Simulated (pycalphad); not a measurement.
Computed with pycalphad from the COST 507 light-alloy database (1999), at 1 atm. These are 1990s assessments: newer ones move some temperatures and phases. Amounts are mole fractions of atoms. Diffusion is slow at the low end, where real alloys seldom reach equilibrium.

Give the equilibrium state of Cu-2.445Mg (wt.%) at 877 °C.


```
T = 1150.00 K, P = 101325 Pa, N = 1 mol of atoms
G = -59629 J/mol, H = 25455 J/mol, S = 73.99 J/(mol K)  (SER reference)
chemical potentials (J/mol): Cu -56672, Mg -104747
phase             fraction      x(Cu)      x(Mg)
FCC_A1              0.6700     0.9737     0.0263
LIQUID              0.3300     0.8671     0.1329
```

Give the equilibrium state of Cu-2.445Mg (wt.%) at 127 °C.


```
T = 400.00 K, P = 101325 Pa, N = 1 mol of atoms
G = -15757 J/mol, H = 586 J/mol, S = 40.86 J/(mol K)  (SER reference)
chemical potentials (J/mol): Cu -13672, Mg -47574
phase             fraction      x(Cu)      x(Mg)
FCC_A1              0.8312     0.9936     0.0064
LAVES_C15           0.1688     0.6672     0.3328
```

Database names, with the compositions (at.%) that they take in these runs: LAVES_C15: Cu 67 Mg 32. FCC_A1 is fcc.
